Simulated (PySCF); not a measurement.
Gas-phase reaction: HSiNH2 + NH + 2 NH2 → Si(NH2)4

Method: PySCF energies (xtb for GFN2) plus ideal-gas RRHO corrections (1 bar). † marks an energy on the PBE0/def2-TZVP geometry and frequencies; other levels use their own. MP2 freezes the core. 6-31G* has spherical d functions here. Open shells (unrestricted): NH (multiplicity 3), NH2 (multiplicity 2); the rest are closed-shell singlets. GFN2 has no spin-polarisation term. HSiNH2, Si(NH2)4: computed as isolated molecules; such fragments, hydroxides, amides, oligomers or adducts are transient or little studied in the gas. MP2 isn't extrapolated to the basis-set limit; its ΔH°(298 K) is -1170.9 kJ in def2-SVP and -1263.0 kJ in def2-TZVPP. The harmonic model lacks anharmonicity and excited electronic states, which grow with temperature; levels with a mode under 35 cm⁻¹ are left out. Internal rotation in HSiNH2, Si(NH2)4 is treated as a harmonic vibration of one conformer, which makes the entropy rough.

ΔH° and ΔS° at 298 K: GFN2-xTB -1501 kJ, -465 J/K; HF/6-31G* -805 kJ, -485 J/K; HF/def2-TZVP† -853 kJ, -480 J/K; MP2/def2-SVP† -1171 kJ, -480 J/K.

**Question.** With the heat capacities included, give log10 K (1 bar) at 600, 1000, 1600, 2000, 2500 K from GFN2-xTB, HF/6-31G*, HF/def2-TZVP†, MP2/def2-SVP†.

**Answer.** 
```json
[
 {"T (K)": "600", "GFN2-xTB": "106.4", "HF/6-31G*": "44.8", "HF/def2-TZVP†": "49.3", "MP2/def2-SVP†": "76.9"},
 {"T (K)": "1000", "GFN2-xTB": "54.4", "HF/6-31G*": "17.0", "HF/def2-TZVP†": "19.9", "MP2/def2-SVP†": "36.4"},
 {"T (K)": "1600", "GFN2-xTB": "25.4", "HF/6-31G*": "1.7", "HF/def2-TZVP†": "3.6", "MP2/def2-SVP†": "14.0"},
 {"T (K)": "2000", "GFN2-xTB": "15.8", "HF/6-31G*": "-3.3", "HF/def2-TZVP†": "-1.7", "MP2/def2-SVP†": "6.6"},
 {"T (K)": "2500", "GFN2-xTB": "8.3", "HF/6-31G*": "-7.2", "HF/def2-TZVP†": "-5.8", "MP2/def2-SVP†": "0.8"}
]
```
